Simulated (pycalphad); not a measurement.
CALPHAD calculation (pycalphad, COST 507 light-alloy database (1999)), 1 atm. The database dates from 1999; later assessments differ in places, in temperatures and in the compounds included. Amounts are mole fractions of atoms.

Give the equilibrium state of Ta-0.65Al (at.%) at 750 K.


```
T = 750.00 K, P = 101325 Pa, N = 1 mol of atoms
G = -37749 J/mol, H = 11435 J/mol, S = 65.58 J/(mol K)  (SER reference)
chemical potentials (J/mol): Ta -37334, Al -101081
phase             fraction      x(Ta)      x(Al)
BCC_A2              0.9933     0.9953     0.0047
SIGMA               0.0067     0.7333     0.2667
```

Database names, with the compositions (at.%) that they take in these runs: SIGMA: Ta 73 Al 27. BCC_A2 is bcc.
